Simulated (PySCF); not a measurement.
Gas-phase reaction: 5 H2S + 4 C2H2 (acetylene) → 3 (CH3)2S + 2 CS

Energies from PySCF, thermal terms from the rigid-rotor harmonic-oscillator model, ideal gas at 1 bar. † marks an energy on the PBE0/def2-TZVP geometry and frequencies; other levels use their own. CCSD(T) freezes the core. All species are closed-shell singlets. B3LYP is the form with VWN-RPA correlation. CCSD(T) isn't extrapolated to the basis-set limit. Warning, large T1 diagnostic: CS (CCSD(T)/def2-SVP†).

| level | ΔH°(298 K), kJ |
|---|---|
| B3LYP/def2-TZVP† | ? |
| CCSD(T)/def2-SVP† | ? |
| M06-2X/def2-TZVP† | -384 |
| PBE/def2-SVP | ? |
| PBE/def2-TZVP† | -415 |
| PBE0/def2-QZVP† | ? |
| PBE0/def2-TZVP | -436 |
| LDA/def2-TZVP† | -511 |
| ωB97M-V/def2-TZVP† | -395 |

### Question
Some entries are withheld; supply them.

### Answer

- B3LYP/def2-TZVP†, ΔH°(298 K), kJ: -331
- CCSD(T)/def2-SVP†, ΔH°(298 K), kJ: -370
- PBE/def2-SVP, ΔH°(298 K), kJ: -447
- PBE0/def2-QZVP†, ΔH°(298 K), kJ: -419
